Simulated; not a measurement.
A run for the program: R-wB97M-V/def2-TZVPP on C2H6AlF (SMILES [CH3][Al]([CH3])[F]).

Input for the program:
```yaml
crystal:
  periodic: [false, false, false]
  atoms:
    - {symbol: C, position_ang: [1.73465670, -0.20066287, 0.19189582]}
    - {symbol: Al, position_ang: [0.00337485, 0.63862290, -0.10373521]}
    - {symbol: C, position_ang: [-1.72251222, -0.26144510, -0.11919801]}
    - {symbol: F, position_ang: [-0.01643717, 2.28196822, -0.36540863]}
    - {symbol: H, position_ang: [1.81862710, -0.55899253, 1.22295826]}
    - {symbol: H, position_ang: [2.56569063, 0.48263819, 0.00980261]}
    - {symbol: H, position_ang: [1.86496375, -1.07617402, -0.45083873]}
    - {symbol: H, position_ang: [-2.41701048, 0.20593368, 0.58436835]}
    - {symbol: H, position_ang: [-1.64312288, -1.32007726, 0.13699024]}
    - {symbol: H, position_ang: [-2.18823030, -0.19181119, -1.10683468]}
basis:
  gaussian:
    orbitals: def2-TZVPP
hamiltonian:
  xc: {name: wB97M-V}
scf: {lower_state_search: off}
```

Give the final energy of this run.

-422.1836 hartree.

How many basis functions does it have, and what does it roughly cost on one machine?

219 functions; very roughly 8 core-seconds.
